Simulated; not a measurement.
We look at the adsorption energy of H on slab B, per atom. Reaction: cell B + H (atom) → cell A. Negative: the products are lower in energy.

Cell A: a slab of TiN (rock salt, Fm-3m) cut along (100), 65 atoms, square cell of 8.49 Å (72.1 Å²), symmetry P4mm within 0.02 Å, 7.8 Å thick under 16 Å of vacuum, in-plane vectors held at the crystal's; planes from bottom to top: Ti8N8 × 4 | H, its two faces unlike (dipole correction applied); added, foreign or displaced atoms, above the top plane: H bound to 1 N at 1.03 Å; partly filled levels (a metallic host or states in the gap) with PBE; against B it holds H more, on a cell with 16 atoms a plane; spin state with PBE: no moments, k-point mesh 3×3×1.
```
CELL_PARAMETERS angstrom
      8.49406     0.00000     0.00000
      0.00000     8.49406     0.00000
      0.00000     0.00000    23.39194
ATOMIC_POSITIONS crystal
  N  0.75000 0.50000 0.43259
  N  0.75000 0.74974 0.34058
  N  0.75000 0.50000 0.62668
  N  0.75000 0.74941 0.52452
  Ti 0.75000 0.75006 0.43408
  Ti 0.75000 0.50000 0.34813
  Ti 0.75000 0.76269 0.60843
  Ti 0.75000 0.50000 0.51921
  N  0.75000 0.00000 0.43151
  N  0.75000 0.25026 0.34058
  N  0.75000 0.00000 0.61606
  N  0.75000 0.25059 0.52452
  Ti 0.75000 0.24994 0.43408
  Ti 0.75000 0.00000 0.34728
  Ti 0.75000 0.23731 0.60843
  Ti 0.75000 0.00000 0.52151
  N  0.49978 0.24978 0.43162
  N  0.50026 0.50000 0.34058
  N  0.50109 0.25109 0.61583
  N  0.50059 0.50000 0.52452
  Ti 0.49994 0.50000 0.43408
  Ti 0.49850 0.24850 0.34765
  Ti 0.48731 0.50000 0.60843
  Ti 0.50019 0.25019 0.52127
  N  0.49978 0.75022 0.43162
  N  0.50050 0.00000 0.33956
  N  0.50109 0.74891 0.61583
  N  0.49968 0.00000 0.52372
  Ti 0.49963 0.00000 0.43374
  Ti 0.49850 0.75150 0.34765
  Ti 0.49551 0.00000 0.60789
  Ti 0.50019 0.74981 0.52127
  N  0.25000 0.50000 0.43151
  N  0.25000 0.74950 0.33956
  N  0.25000 0.50000 0.61606
  N  0.25000 0.75032 0.52372
  Ti 0.25000 0.75037 0.43374
  Ti 0.25000 0.50000 0.34728
  Ti 0.25000 0.75449 0.60789
  Ti 0.25000 0.50000 0.52151
  N  0.25000 0.00000 0.43130
  N  0.25000 0.25050 0.33956
  N  0.25000 0.00000 0.61546
  N  0.25000 0.24968 0.52372
  Ti 0.25000 0.24963 0.43374
  Ti 0.25000 0.00000 0.34710
  Ti 0.25000 0.24551 0.60789
  Ti 0.25000 0.00000 0.52109
  N  0.00022 0.24978 0.43162
  N  0.99974 0.50000 0.34058
  N  0.99891 0.25109 0.61583
  N  0.99941 0.50000 0.52452
  Ti 0.00006 0.50000 0.43408
  Ti 0.00150 0.24850 0.34765
  Ti 0.01269 0.50000 0.60843
  Ti 0.99981 0.25019 0.52127
  N  0.00022 0.75022 0.43162
  N  0.99950 0.00000 0.33956
  N  0.99891 0.74891 0.61583
  N  0.00032 0.00000 0.52372
  Ti 0.00037 0.00000 0.43374
  Ti 0.00150 0.75150 0.34765
  Ti 0.00449 0.00000 0.60789
  Ti 0.99981 0.74981 0.52127
  H  0.74999 0.50000 0.67092
```

Cell B: a slab of TiN (rock salt, Fm-3m) cut along (100), 64 atoms, square cell of 8.49 Å (72.1 Å²), symmetry P4/nmm within 0.02 Å, 6.4 Å thick under 16 Å of vacuum, in-plane vectors held at the crystal's; planes from bottom to top: Ti8N8 × 4; all atoms within 0.5 Å of the crystal's sites, so no reconstruction; partly filled levels (a metallic host or states in the gap) with PBE; spin state with PBE: run without spin, k-point mesh 3×3×1.

Reference: an isolated H atom (doublet) in a box of 11 × 11 × 12 Å.

Computed with an electronic-structure code (plane waves, PAW), the program's default PAW set, cutoff 420 eV. The structures are at rest with PBE, within the held lattices. Neutral cells; Fermi-Dirac smearing of at most 0.05 eV in the solids, energies taken to zero width. Larger cells are relaxed from a start prepared with the learned potential CHGNet, on a coarser mesh till forces fall under 0.03 eV/Å, which some starts already meet. A dispersion term (D3(BJ), or D4 for r2SCAN) was computed beside these levels and is taken off wherever the name lacks it. Nuclei at rest; no vibrational terms. No structure search was made; lower ones may exist. No correction for cell size. Cell A has symmetry P4mm within 0.02 Å and got no random move, so less symmetric positions, which may lie lower, weren't tried.

**Question.** What is the computed value (PBE)?

**Answer.** -1.66 eV, for cell B + H (atom) → cell A.

The program is a first-principles code.
